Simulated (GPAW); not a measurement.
Worked example: self-consistent single point of CsBr (Pm-3m, 2 atoms in the cell) in GPAW.

Method of the run: LDA (Perdew-Wang 92), GPAW PAW datasets LDA (gpaw-data 1.0.1) (plane waves; GPAW).

```
CELL_PARAMETERS angstrom
      4.29000     0.00000     0.00000
      0.00000     4.29000     0.00000
      0.00000     0.00000     4.29000
ATOMIC_POSITIONS crystal
  Cs 0.00000 0.00000 0.00000
  Br 0.50000 0.50000 0.50000
```

Reference input (self-consistent single point, DFT PBE, plane waves, GPAW PAW datasets PBE (gpaw-data 1.0.1)): mode = pw; ecut = 600 eV; xc = PBE; kpts = 8 8 8; mesh shift (steps) = 0 0 0; occupations.name = fermi-dirac; occupations.width = 0.01 eV; nbands = -4; convergence.density = 1e-05 e/electron; convergence.energy = 1e-05 eV/electron; convergence.bands = -2; symmetry.symmorphic = false. This run's input differs from it in these lines:

```diff
@@ -13,3 +13,3 @@
 calc = GPAW(mode=PW(600),
-            xc='PBE',
+            xc='LDA',
             kpts={'size': (8, 8, 8), 'gamma': True},
```

Its files differ too (potentials: GPAW PAW datasets LDA (gpaw-data 1.0.1)).

Log, with long lists cut:

```
     iter     time        total  log10-change:
                         energy   eigst   dens
iter:   1 --:--:--    -7.066493   +0.84
iter:   2 --:--:--    -7.008127   -0.24  -1.24
iter:   3 --:--:--    -6.746959   -0.66  -1.28
iter:   4 --:--:--    -6.745600   -1.70  -1.60
iter:   5 --:--:--    -6.731408   -2.03  -1.64
iter:   6 --:--:--    -6.727715   -2.11  -2.16
iter:   7 --:--:--    -6.726760   -1.79  -2.31
iter:   8 --:--:--    -6.726570   -2.10  -2.43
iter:   9 --:--:--    -6.726485   -2.81  -2.96
iter:  10 --:--:--    -6.726488c  -3.58  -2.96
iter:  11 --:--:--    -6.726486c  -4.17  -3.56
iter:  12 --:--:--    -6.726486c  -4.49  -4.21
iter:  13 --:--:--    -6.726486c  -4.96  -4.18
iter:  14 --:--:--    -6.726486c  -5.30  -4.19
iter:  15 --:--:--    -6.726486c  -5.51  -4.55
iter:  16 --:--:--    -6.726486c  -5.71  -4.64
iter:  17 --:--:--    -6.726486c  -6.06  -4.70
iter:  18 --:--:--    -6.726486c  -6.00  -4.75
iter:  19 --:--:--    -6.726486c  -6.18  -5.17c
iter:  20 --:--:--    -6.726486c  -6.75  -5.38c
iter:  21 --:--:--    -6.726486c  -7.01  -5.50c
iter:  22 --:--:--    -6.726486c  -7.39  -5.46c
iter:  23 --:--:--    -6.726486c  -7.50c -5.48c
Converged after 23 iterations.

Dipole moment: (-0.000000, -0.000000, -0.000000) |e|*Ang

Energy contributions relative to reference atoms: (reference = -282446.809654)

Kinetic:         +4.892860
Potential:       -4.708459
External:        +0.000000
XC:              -6.876644
Entropy (-ST):   -0.000000
Local:           -0.034243
SIC:             +0.000000
--------------------------
Free energy:     -6.726486
Extrapolated:    -6.726486

Showing only first 2 kpts
 Kpt  Band  Eigenvalues  Occupancy
  0     6      1.94854    2.00000
  0     7      1.94854    2.00000
  0     8      6.07410    0.00000
  0     9      6.64059    0.00000

  1     6      1.91779    2.00000
  1     7      1.91779    2.00000
  1     8      6.47697    0.00000
  1     9      6.74240    0.00000

Fermi level: 3.61736

Gap: 4.126 eV
Transition (v -> c):
  (s=0, k=0, n=7, [0.00, 0.00, 0.00]) -> (s=0, k=0, n=8, [0.00, 0.00, 0.00])
No difference between direct/indirect transitions
Energy (eV): -6.726486

Forces in eV/Ang:
  0 Cs    0.00000    0.00000    0.00000
  1 Br    0.00000    0.00000    0.00000

Stress tensor:
     0.010351     0.000000     0.000000
     0.000000     0.010351     0.000000
     0.000000     0.000000     0.010351
Stress (GPa, Voigt): [1.6584 1.6584 1.6584 0.     0.     0.    ]
```

The run converged in 23 iterations. GPAW prints stress with tension positive. Against the reference run the pressure goes from 1.05 to -1.66 GPa and the gap on the mesh goes from 4.520 to 4.126 eV.

The starting cell has typed, rounded lattice constants, without a prior relaxation at this level.
